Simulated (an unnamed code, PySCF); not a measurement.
This singlet lies 1.79 eV below the relaxed triplet at the level frozen-core CCSD(T)/cc-pVTZ // B3LYP-D3(BJ)/def2-TZVP (unnamed code).

B3LYP has the VWN-RPA correlation part, as in Gaussian. 

Cartesian coordinates (Å):
SMILES: [CH3][Ge][Cl]
```xyz
6

C     -0.6414     0.0245    -0.0075
Ge     1.0195     1.1280     0.1611
Cl     2.4514    -0.5598    -0.0478
H     -0.6764    -0.6962     0.8144
H     -1.5365     0.6478     0.0198
H     -0.6166    -0.5443    -0.9400
```
Charge 0, spin multiplicity 1.

Estimate the HOMO–LUMO gap, dipole moment, LUMO, HOMO and total energy that B3LYP-D3(BJ)/def2-TZVP in PySCF 2.14.0 returns for this input.


```json
{
 "HOMO–LUMO gap": "3.78 eV",
 "dipole_moment": "2.31 D",
 "LUMO": "-2.93 eV",
 "HOMO": "-6.71 eV",
 "total_energy": "-2577.2488 Ha"
}
```
